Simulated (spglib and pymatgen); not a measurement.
Space group P6₃/mmc (No. 194); a = 3.472 Å, b = 3.472 Å, c = 5.997 Å, α = 90.00°, β = 90.00°, γ = 120.00°

```
atom  site  symmetry       x       y       z
----  ----  --------  ------  ------  ------
Pb      2c      -6m2  0.3333  0.6667  0.2500
```

In a 2×2×2 supercell of the conventional cell, repeated periodically, the Pb atom at (0.3333, 0.6667, 0.2500) of the first cell is replaced by Sc; no atom relaxes.

### Question
Give the symmetry of the changed crystal and its independent sites.

### Answer
Hexagonal, point group -6m2 (order 12, from 24), Pearson symbol hP16. (No energy is implied.) Sites in one of the equivalent settings:

Space group P-6m2 (No. 187); a = b = 6.9432 Å, c = 11.9948 Å, α = β = 90.00°, γ = 120.00°

| atom | site | symmetry | x | y | z |
|---|---|---|---|---|---|
| Sc | 1a | -6m2 | 0.0000 | 0.0000 | 0.0000 |
| Pb | 1b | -6m2 | 0.0000 | 0.0000 | 0.5000 |
| Pb | 3j | mm2 | 0.0000 | 0.5000 | 0.0000 |
| Pb | 3k | mm2 | 0.5000 | 0.5000 | 0.5000 |
| Pb | 6n | .m. | 0.1667 | 0.3333 | 0.2500 |
| Pb | 2i | 3m. | 0.6667 | 0.3333 | 0.2500 |

The structure is the DFT-relaxed one (GGA, GGA+U or r2SCAN) of Materials Project entry mp-20745. By spglib and pymatgen, symprec 0.01 Å.
